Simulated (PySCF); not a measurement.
Gas-phase reaction: In(CH3)3 + C ⇌ InH3 + 2 C2H3 (vinyl)

Method: PySCF energies plus ideal-gas RRHO corrections (1 bar). † marks an energy on the PBE0/def2-TZVP geometry and frequencies; other levels use their own. Open shells (unrestricted): C (multiplicity 3), C2H3 (vinyl) (multiplicity 2); the rest are closed-shell singlets. Spin-orbit splitting is ignored; it lowers the true energy and changes the entropy of C. In: scalar-relativistic def2 core potential, no spin-orbit coupling. InH3: computed as isolated molecules; such fragments, hydroxides, amides, oligomers or adducts are transient or little studied in the gas.

PBE0/def2-TZVP gives ΔH°(298 K) = -25 kJ.

Q: What do PBE0/def2-SVP†, ωB97M-V/def2-TZVP†, M06-2X/def2-TZVP† give?

A: PBE0/def2-SVP†: -35 kJ; ωB97M-V/def2-TZVP†: -3 kJ; M06-2X/def2-TZVP†: 7 kJ. For scale, ΔH°(298 K) is -25 kJ at this level, -3 kJ at ωB97M-V/def2-TZVP†, and runs from -72 to 7 kJ over the 11 levels computed († marks an energy on the PBE0/def2-TZVP geometry).
